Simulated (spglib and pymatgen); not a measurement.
## NaAsF6 in Fm-3m

Space group Fm-3m (No. 225); a = 7.9661 Å, b = 7.9661 Å, c = 7.9661 Å, α = 90.00°, β = 90.00°, γ = 90.00°

```csv
atom,site,symmetry,x,y,z
Na,4b,m-3m,0.5000,0.5000,0.5000
As,4a,m-3m,0.0000,0.0000,0.0000
F,24e,4m.m,0.0000,0.0000,0.2184
```

The cell is strained by +3 % along [001]; perpendicular directions and fractional coordinates are kept.

Task: Give the symmetry of the changed crystal and its independent sites.

Result: Tetragonal, point group 4/mmm (order 16, from 48), Pearson symbol tI16. Sites in one of the equivalent settings:

Space group I4/mmm (No. 139); a = b = 5.6329 Å, c = 8.2051 Å, α = β = γ = 90.00°

| atom | site | symmetry | x | y | z |
|---|---|---|---|---|---|
| Na | 2b | 4/mmm | 0.0000 | 0.0000 | 0.5000 |
| As | 2a | 4/mmm | 0.0000 | 0.0000 | 0.0000 |
| F | 4e | 4mm | 0.0000 | 0.0000 | 0.2184 |
| F | 8h | m.2m | 0.2184 | 0.2184 | 0.0000 |

Structure: Materials Project mp-1087215, relaxed with DFT. Analysis: spglib and pymatgen, 0.01 Å.
